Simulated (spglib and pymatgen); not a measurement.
Consider the following.

```cif
data_Cr2Cs2F12Mn2
_chemical_formula_sum 'Cs2 Mn2 Cr2 F12'
_space_group_name_H-M_alt 'P 1'
_space_group_IT_number 1
_cell_length_a 7.62414
_cell_length_b 7.62414
_cell_length_c 7.62414
_cell_angle_alpha 120.978
_cell_angle_beta 119.895
_cell_angle_gamma 89.248
loop_
_space_group_symop_operation_xyz
  'x, y, z'
loop_
_atom_site_label
_atom_site_type_symbol
_atom_site_fract_x
_atom_site_fract_y
_atom_site_fract_z
_atom_site_occupancy
Cs1 Cs 0.62142 0.37142 0.25000 1
Cs2 Cs 0.37858 0.62858 0.75000 1
Mn1 Mn 0.50000 0.00000 0.50000 1
Mn2 Mn 0.00000 0.00000 0.00000 1
Cr1 Cr 0.00000 0.00000 0.50000 1
Cr2 Cr 0.00000 0.50000 0.00000 1
F1 F 0.05709 0.30709 0.75000 1
F2 F 0.94291 0.69291 0.25000 1
F3 F 0.67053 0.92053 0.75000 1
F4 F 0.32947 0.07947 0.25000 1
F5 F 0.06195 0.33447 0.13838 1
F6 F 0.93805 0.66553 0.86162 1
F7 F 0.69609 0.92357 0.36162 1
F8 F 0.30391 0.07643 0.63838 1
F9 F 0.93805 0.07643 0.27252 1
F10 F 0.06195 0.92357 0.72748 1
F11 F 0.30391 0.66553 0.22748 1
F12 F 0.69609 0.33447 0.77252 1
```

What is the symmetry of this crystal? Give space group, standard cell and sites.

Orthorhombic, point group mmm, Pearson symbol oI36; the primitive cell holds 18 atoms. Sites, in one of the equivalent choices of origin:

Space group Imma (No. 74); a = 7.5111 Å, b = 7.6362 Å, c = 10.8527 Å, α = β = γ = 90.00°

```csv
atom,site,symmetry,x,y,z
Cs,4e,mm2,0.0000,0.2500,0.6286
Mn,4a,2/m..,0.0000,0.0000,0.0000
Cr,4c,.2/m.,0.2500,0.2500,0.2500
F,4e,mm2,0.0000,0.2500,0.3071
F,4e,mm2,0.0000,0.7500,0.0795
F,16j,1,0.2054,0.0671,0.1290
```

The structure is the DFT-relaxed one (GGA, GGA+U or r2SCAN) of Materials Project entry mp-1228863. Worked out with spglib and pymatgen to 0.01 Å.
